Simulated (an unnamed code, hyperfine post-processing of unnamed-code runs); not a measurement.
# From spin density to shift: 7Li in Li3CrSiO5

A spin-polarised calculation (DFT, PBEsol+U, plane-wave PAW, default files (PAW set soft_2), collinear spin, scalar-relativistic; the unnamed code) with all Cr moments parallel (S = 1.5 each) puts a spin density ρ↑ − ρ↓ of 0.008835 e/Å³, counted along the moments, at one Li nucleus (5 Cr through links of 85 to 90° (4), 94 to 97° (2) and 166 to 169° (2)). Take g = 2, spin-only moments and Θ = 0 K (a pure Curie law); γ/2π of 7Li is 16.5483 MHz/T.

**Task.** Find the contact field, the hyperfine constant and the contact shift at 340 K and 400 K, supposing that the crystal is a paramagnet with these local moments at both.

1. A spin density ρ_s carries a moment density μB ρ_s, and the contact field is B_c = (2μ₀/3) μB ρ_s. For 1 e/Å³ that is 7.769 T, so B_c = 0.06864 T.

2. With H = A S·I summed over the ions, A = γB_c/(2πS) = 16.5483 × 0.06864 / 1.5 = 0.757 MHz.

3. In a field B0 the paramagnet reaches only a fraction of saturation, M/M_sat = g μB (S + 1) B0 / [3 k_B (T − Θ)]. At 340 K this is 3.2927e-03 per tesla, or 3.10 % at 9.4 T.

4. The shift is that fraction of B_c over B0, so B0 drops out: δ = 0.06864 × 3.2927e-03 × 10⁶ = 226 ppm at 340 K.

5. At 400 K it scales by (340 − Θ)/(400 − Θ) = 0.850, to 192 ppm.

6. The sign says that the spin at the nucleus is parallel to the Cr moments, as where half-filled orbitals delocalise onto the site. Over this level and the 2 others of the session's ladder with the same moment and an open gap (any hybrids aside), the field runs from 0.0484 to 0.0690 T. Orbital and pseudocontact parts are not included.

Measured cost of this study's runs, whether or not they are used above (unnamed code, Li3CrSiO5, 20 atoms), all on 8 threads of Intel Xeon at 2.60GHz (Ice Lake), shared host:

| run | level | k-mesh | cutoff | runs | wall time |
| --- | --- | --- | --- | --- | --- |
| relaxation of atoms and fields at the nuclei | PBEsol+U, spin-polarised | 4×4×4 | 420 eV | 1 | 29 s |
| SCF and fields at the nuclei | PBEsol+U, spin-polarised | 5×4×4 | 420 eV | 2 | 13 to 22 s each |
| SCF and fields at the nuclei | r2SCAN, spin-polarised | 5×4×4 | 500 eV | 1 | 29 s |
| SCF and fields at the nuclei | LDA+U, spin-polarised | 5×4×4 | 420 eV | 1 | 16 s |
| SCF and fields at the nuclei (altered settings) | PBEsol+U, spin-polarised | 5×4×4 | 420 eV | 1 | 12 s |

[Hosts, paths, dates, database ids (printed as entryN), source tags and the programs' standing remarks are cut or masked in the printed files.]
